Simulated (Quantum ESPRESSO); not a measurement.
```xyz
10
Lattice="0.0000 6.2515 6.2515 6.2515 0.0000 6.2515 6.2515 6.2515 0.0000" Properties=species:S:1:pos:R:3 pbc="T T T"
K      6.2515     6.2515     6.2515
Rb     9.3773     9.3773     9.3773
Rb     3.1258     3.1258     3.1258
Sc     0.0000     0.0000     0.0000
I      2.8912     6.2515     6.2515
I      9.6118     6.2515     6.2515
I      6.2515     2.8912     6.2515
I      6.2515     9.6118     6.2515
I      6.2515     6.2515     2.8912
I      6.2515     6.2515     9.6118
```
Geometry: a computed entry of the Materials Project; it was not checked against measured cells. It is KRb2ScI6 in Fm-3m; whether this form has been observed was not checked. Stability against distortions was not tested. The run has no spin polarisation.

A lattice sum over point charges, one formal value an element (K +1, Rb +1, Sc +3, I -1), with no Sternheimer factor, costs far less than a self-consistent run. Taken along the main axis of each site's self-consistent tensor, it gives:

| site | V along that axis, point charges (a.u.) |
|---|---|
| I (atoms 5, 6, 7, 8, 9, 10) | 0.032 |

Question: How do the values of PBE PAW (JTH datasets; density from pw.x of a modified build of Quantum ESPRESSO, gradients reconstructed from it by a script) compare?

Answer: 
| site | Vzz, PAW (a.u.) | PAW over point charges |
|---|---|---|
| I | 2.002 | 63 |
  Cores are frozen. I had no test against all-electron runs. Spin–orbit coupling is left out, a limit on I.
